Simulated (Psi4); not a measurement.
HNa (SMILES [NaH]), singlet, geometry from GFN2-xTB (such geometries of metal compounds can be far from the true shape); R2SCAN/def2-TZVPD in Psi4 1.11.

The Psi4 input:
```
memory 2 GB

molecule mol {
0 1
  Na   -0.000000   -0.000000   -0.130348
  H     0.000000    0.000000    1.433828
}

set basis def2-tzvpd
set reference rks

energy('r2scan')
print_variables()
```

Question: Predict the main parts of the log of this Psi4 run.

Answer: 
```
   => Loading Basis Set <=

    Name: DEF2-TZVPD
    Role: ORBITAL
    Keyword: BASIS

         ---------------------------------------------------------
                                   SCF
               by Justin Turney, Rob Parrish, Andy Simmonett
                          and Daniel G. A. Smith
                              RKS Reference
         ---------------------------------------------------------

  ==> Geometry <==

    Molecular point group: c2v
    Full point group: C_inf_v

    Geometry (in Angstrom), charge = 0, multiplicity = 1:

       Center              X                  Y                   Z               Mass
    ------------   -----------------  -----------------  -----------------  -----------------
         NA           0.000000000000     0.000000000000    -0.065690573270    22.989769282000
         H            0.000000000000     0.000000000000     1.498485426730     1.007825032230

  Running in c2v symmetry.

  Rotational constants: A = ************  B =      7.13630  C =      7.13630 [cm^-1]
  Rotational constants: A = ************  B = 213940.94835  C = 213940.94835 [MHz]
  Nuclear repulsion =    3.721415823647723

  Charge       = 0
  Multiplicity = 1
  Electrons    = 12
  Nalpha       = 6
  Nbeta        = 6

  ==> Algorithm <==

  SCF Algorithm Type is DF.
  DIIS enabled.
  MOM disabled.
  Fractional occupation disabled.
  Guess Type is SAD.
  Energy threshold   = 1.00e-06
  Density threshold  = 1.00e-06
  Integral threshold = 1.00e-12

  ==> Primary Basis <==

  Basis Set: DEF2-TZVPD
    Blend: DEF2-TZVPD
    Number of shells: 18
    Number of basis functions: 44
    Number of Cartesian functions: 47
    Spherical Harmonics?: true
    Max angular momentum: 2

  ==> DFT Potential <==

   => LibXC <=

    Version 7.1.2
    S. Lehtola, C. Steigemann, M. J. T. Oliveira, and M. A. L. Marques,  SoftwareX 7, 1–5 (2018) (10.1016/j.softx.2017.11.002)

   => Composite Functional: R2SCAN <=

    r2SCAN Meta-GGA XC Functional  (0.1021/acs.jpclett.0c02405)
    J. W. Furness, A. D. Kaplan, J. Ning, J. P. Perdew, J. Sun  J. Phys. Chem. Lett.  11, 8208–8215, 2020

    Deriv               =              1
    GGA                 =           TRUE
    Meta                =           TRUE

    Exchange Hybrid     =          FALSE
    MP2 Hybrid          =          FALSE

   => Exchange Functionals <=

    1.0000   XC_MGGA_X_R2SCAN

   => Correlation Functionals <=

    1.0000   XC_MGGA_C_R2SCAN

   => LibXC Density Thresholds  <==

    XC_MGGA_C_R2SCAN:  1.00E-15
    XC_MGGA_X_R2SCAN:  1.00E-11

   => Molecular Quadrature <=

    Radial Scheme          =       TREUTLER
    Pruning Scheme         =           NONE
    Nuclear Scheme         =       TREUTLER

    Blocking Scheme        =         OCTREE
    BS radius alpha        =              1
    Pruning alpha          =              1
    Radial Points          =             75
    Spherical Points       =            302
    Total Points           =          44539
    Total Blocks           =            409
    Max Points             =            255
    Max Functions          =             44
    Weights Tolerance      =       1.00E-15

   => Loading Basis Set <=

    Name: (DEF2-TZVPD AUX)
    Role: JKFIT
    Keyword: DF_BASIS_SCF

  ==> Integral Setup <==

  SCF_SUBTYPE=INCORE selected. In-core MEM_DF algorithm will be used.
  Using in-core AOs.

  ==> MemDFJK: Density-Fitted J/K Matrices <==

    J tasked:                   Yes
    K tasked:                    No
    wK tasked:                   No
    Algorithm:                 Core
    Schwarz Cutoff:           1E-12
    Mask sparsity (%):       0.0000
    Fitting Condition:        1E-10

   => Auxiliary Basis Set <=

  Basis Set: (DEF2-TZVPD AUX)
    Blend: DEF2-UNIVERSAL-JKFIT
    Number of shells: 40
    Number of basis functions: 130
    Number of Cartesian functions: 157
    Spherical Harmonics?: true
    Max angular momentum: 4

  Minimum eigenvalue in the overlap matrix is 4.5056989662E-03.
  Reciprocal condition number of the overlap matrix is 1.1692261661E-03.
    Using symmetric orthogonalization.

  ==> Pre-Iterations <==

  SCF Guess: Superposition of Atomic Densities via on-the-fly atomic UHF (no occupation information).

   -------------------------
    Irrep   Nso     Nmo
   -------------------------
     A1        21      21
     A2         3       3
     B1        10      10
     B2        10      10
   -------------------------
    Total      44      44
   -------------------------

  ==> Iterations <==

                           Total Energy        Delta E     RMS |[F,P]|

   @DF-RKS iter SAD:  -162.66489448921584   -1.62665e+02   0.00000e+00
   @DF-RKS iter   1:  -162.73432253964933   -6.94281e-02   9.75276e-03 ADIIS/DIIS
   @DF-RKS iter   2:  -162.64702863405728    8.72939e-02   1.21841e-02 ADIIS/DIIS
   @DF-RKS iter   3:  -162.79629779816256   -1.49269e-01   1.85271e-03 ADIIS/DIIS
   @DF-RKS iter   4:  -162.79911863362429   -2.82084e-03   4.46965e-04 ADIIS/DIIS
   @DF-RKS iter   5:  -162.79921351898011   -9.48854e-05   1.56204e-04 ADIIS/DIIS
   @DF-RKS iter   6:  -162.79922401481943   -1.04958e-05   3.45664e-05 DIIS
   @DF-RKS iter   7:  -162.79922484984834   -8.35029e-07   3.35469e-06 DIIS
   @DF-RKS iter   8:  -162.79922486107498   -1.12266e-08   7.65411e-07 DIIS
  Energy and wave function converged.

  ==> Post-Iterations <==

   Electrons on quadrature grid:
      Ntotal   =   11.9999993210 ; deviation = -6.790e-07

    Orbital Energies [Eh]
    ---------------------

    Doubly Occupied:

       1A1   -38.215658     2A1    -2.148868     1B1    -1.069927
       1B2    -1.069927     3A1    -1.069381     4A1    -0.161033

    Virtual:

       5A1    -0.033708     2B1     0.018924     2B2     0.018924
       6A1     0.054601     3B1     0.067841     3B2     0.067841
       7A1     0.080497     8A1     0.131495     4B1     0.185977
       4B2     0.185977     9A1     0.216924    10A1     0.221757
       1A2     0.221758     5B2     0.242692     5B1     0.242692
      11A1     0.282123     6B1     0.360977     6B2     0.360977
      12A1     0.365100    13A1     0.521984     7B2     1.059999
       7B1     1.059999     2A2     1.075419    14A1     1.075419
      15A1     1.131774    16A1     1.205630     8B2     1.246366
       8B1     1.246366     9B1     1.754812     9B2     1.754812
      17A1     2.170895    18A1     2.778705    19A1     3.847175
      20A1     5.707107     3A2     5.707107    10B1     5.730869
      10B2     5.730869    21A1     5.832594

    Final Occupation by Irrep:
             A1    A2    B1    B2
    DOCC [     4,    0,    1,    1 ]
    NA   [     4,    0,    1,    1 ]
    NB   [     4,    0,    1,    1 ]

  @DF-RKS Final Energy:  -162.79922486107498

   => Energetics <=

    Nuclear Repulsion Energy =              3.7214158236477233
    One-Electron Energy =                -236.0896369114078368
    Two-Electron Energy =                  84.3584346330230233
    DFT Exchange-Correlation Energy =     -14.7894384063378812
    Empirical Dispersion Energy =           0.0000000000000000
    VV10 Nonlocal Energy =                  0.0000000000000000
    Total Energy =                       -162.7992248610749755

Computation Completed

Properties will be evaluated at   0.000000,   0.000000,   0.000000 [a0]

Properties computed using the SCF density matrix

 Multipole Moments:

 ------------------------------------------------------------------------------------
     Multipole            Electronic (a.u.)      Nuclear  (a.u.)        Total (a.u.)
 ------------------------------------------------------------------------------------

 L = 1.  Multiply by 2.5417464519 to convert [e a0] to [Debye]
 Dipole X            :          0.0000000            0.0000000            0.0000000
 Dipole Y            :          0.0000000            0.0000000            0.0000000
 Dipole Z            :         -3.6725883            1.4662179           -2.2063704
 Magnitude           :                                                    2.2063704

 ------------------------------------------------------------------------------------

  Variable Map:
  ----------------------------------------------------------------------------
  "CURRENT ENERGY"              =>    -162.799224861075
  "CURRENT REFERENCE ENERGY"    =>    -162.799224861075
  "DD SOLVATION ENERGY"         =>       0.000000000000
  "DFT FUNCTIONAL TOTAL ENERGY" =>    -162.799224861075
  "DFT TOTAL ENERGY"            =>    -162.799224861075
  "DFT VV10 ENERGY"             =>       0.000000000000
  "DFT XC ENERGY"               =>     -14.789438406338
  "GRID ELECTRONS ALPHA"        =>       5.999999660495
  "GRID ELECTRONS BETA"         =>       5.999999660495
  "GRID ELECTRONS TOTAL"        =>      11.999999320991
  "NUCLEAR REPULSION ENERGY"    =>       3.721415823648
  "ONE-ELECTRON ENERGY"         =>    -236.089636911408
  "PCM POLARIZATION ENERGY"     =>       0.000000000000
  "PE ENERGY"                   =>       0.000000000000
  "SCF ITERATION ENERGY"        =>    -162.799224861075
  "SCF ITERATIONS"              =>       8.000000000000
  "SCF TOTAL ENERGY"            =>    -162.799224861075
  "TWO-ELECTRON ENERGY"         =>      84.358434633023
  "XC GRID RADIAL POINTS"       =>      75.000000000000
  "XC GRID SPHERICAL POINTS"    =>     302.000000000000
  "XC GRID TOTAL POINTS"        =>   44539.000000000000

  Array Variable Map:
  ----------------------------------------------------------------------------
  "CURRENT DIPOLE"              =>       0.000000000000 ... -2.206370364606 1 by 3
  "SCF DIPOLE"                  =>       0.000000000000 ... -2.206370364606 1 by 3
  "SCF TOTAL ENERGIES"          =>    -162.664894489216 ... -162.799224861075 1 by 9
```
